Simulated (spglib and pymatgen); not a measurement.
```cif
data_Ge3Pb12Te15
_chemical_formula_sum 'Ge3 Te15 Pb12'
_space_group_name_H-M_alt 'R-3m :H'
_space_group_IT_number 166
_space_group_name_Hall '-R 3 2"'
_cell_length_a 4.58054
_cell_length_b 4.58054
_cell_length_c 55.59662
_cell_angle_alpha 90.000
_cell_angle_beta 90.000
_cell_angle_gamma 120.000
loop_
_atom_site_label
_atom_site_type_symbol
_atom_site_symmetry_multiplicity
_atom_site_Wyckoff_symbol
_atom_site_fract_x
_atom_site_fract_y
_atom_site_fract_z
_atom_site_occupancy
Ge1 Ge 3 a 0.00000 0.00000 0.00000 1
Te1 Te 6 c 0.00000 0.00000 0.30518 1
Te2 Te 3 b 0.00000 0.00000 0.50000 1
Te3 Te 6 c 0.00000 0.00000 0.09774 1
Pb1 Pb 6 c 0.00000 0.00000 0.39646 1
Pb2 Pb 6 c 0.00000 0.00000 0.20109 1
```

Problem. Describe the stacking of atomic layers parallel to (100) and the surface mesh of an ideal cut.

Solution. Surface mesh 4.581 Å × 55.597 Å, angle 90.0°, area 254.66 Å². The stacking repeats (up to a lateral shift) every 1.322 Å. Layers (atoms within 0.1 Å grouped), per mesh:

| layer | height (Å) | atoms | gap to next (Å) |
|---|---|---|---|
| 1 | 0.00 | Te5 Ge Pb4 | 1.32 |

Structure: Materials Project mp-1224514, relaxed with DFT. Analysis: spglib and pymatgen, 0.01 Å.
